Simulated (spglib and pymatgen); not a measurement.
KLu(MoO$_{4}$)$_{2}$: a form to analyse

This cell was written in a non-standard basis with a shifted origin.

```yaml
crystal:
  lattice:
    - [-3.20551, 1.01259, 4.96576]
    - [5.93909, 0.82744, 0.04436]
    - [-4.23864, 8.54614, 2.76265]
  atoms:
    - { symbol: K, position: [0.01431, 0.00902, 0.77350] }
    - { symbol: Lu, position: [0.51431, 0.00902, 0.27350] }
    - { symbol: Mo, position: [0.60894, 0.67569, 0.51220] }
    - { symbol: Mo, position: [0.41967, 0.34236, 0.03480] }
    - { symbol: O, position: [0.51593, 0.34498, 0.43986] }
    - { symbol: O, position: [0.01663, 0.17700, 0.10714] }
    - { symbol: O, position: [0.51269, 0.67306, 0.10714] }
    - { symbol: O, position: [0.51593, 0.84104, 0.43986] }
    - { symbol: O, position: [0.01199, 0.84104, 0.43986] }
    - { symbol: O, position: [0.38814, 0.67569, 0.73300] }
    - { symbol: O, position: [0.51269, 0.17700, 0.10714] }
    - { symbol: O, position: [0.64047, 0.34236, 0.81400] }
```

**Question.** What is the symmetry of this crystal? Give space group, standard cell and sites.

**Answer.** Trigonal, point group -3m, Pearson symbol hP12; the primitive cell holds 12 atoms. Sites, in one of the equivalent choices of origin:

Space group P-3m1 (No. 164); a = b = 5.9966 Å, c = 7.9168 Å, α = β = 90.00°, γ = 120.00°

| atom | site | symmetry | x | y | z |
|---|---|---|---|---|---|
| K | 1a | -3m. | 0.0000 | 0.0000 | 0.0000 |
| Lu | 1b | -3m. | 0.0000 | 0.0000 | 0.5000 |
| Mo | 2d | 3m. | 0.3333 | 0.6667 | 0.2613 |
| O | 6i | .m. | 0.1680 | 0.3360 | 0.3336 |
| O | 2d | 3m. | 0.3333 | 0.6667 | 0.0405 |

Coordinates from mp-1211421 of the Materials Project (computed, not measured). Analysis: spglib and pymatgen, 0.01 Å.
